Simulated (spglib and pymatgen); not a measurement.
**YbP$_{5}$: a form to analyse**

This cell was written in a non-standard basis with a shifted origin.

```
YbP5
1.0
   -6.45466    -5.28884     4.88857
   -0.20811     3.33196     3.33000
   -3.99196     3.41961    -1.57121
P Yb
10 2
Cartesian
 -4.30001   2.38497   4.70893
 -7.58108  -2.56285   4.59026
 -2.47172   4.22285   2.55559
 -4.91027   2.40891   1.00957
 -8.91151  -0.86965   4.04000
 -8.99295   2.44688   5.22651
 -6.33142   0.72047   6.24746
 -4.98612  -0.77639   3.39356
 -3.15783   1.06149   1.24022
 -6.53954   4.45716   3.36836
 -6.84653   1.46807   3.36539
 -0.61132   1.97839   2.58375
```

### Question
Find the space group, the conventional cell and the occupied Wyckoff positions.

### Answer
Monoclinic, point group 2/m, Pearson symbol mP12; the primitive cell holds 12 atoms. Sites, in one of the equivalent choices of origin:

Space group P2₁/m (No. 11); a = 4.7153 Å, b = 9.6712 Å, c = 5.4862 Å, α = 90.00°, β = 105.68°, γ = 90.00°

```json
[
 {"atom": "Yb", "site": "2e", "symmetry": "m", "x": "0.0702", "y": "0.7500", "z": "0.3804"},
 {"atom": "P", "site": "2e", "symmetry": "m", "x": "0.7235", "y": "0.2500", "z": "0.0749"},
 {"atom": "P", "site": "4f", "symmetry": "1", "x": "0.3725", "y": "0.0926", "z": "0.0261"},
 {"atom": "P", "site": "4f", "symmetry": "1", "x": "0.3091", "y": "0.0599", "z": "0.4090"}
]
```

Structure: Materials Project mp-9847, relaxed with DFT. By spglib and pymatgen, symprec 0.01 Å.
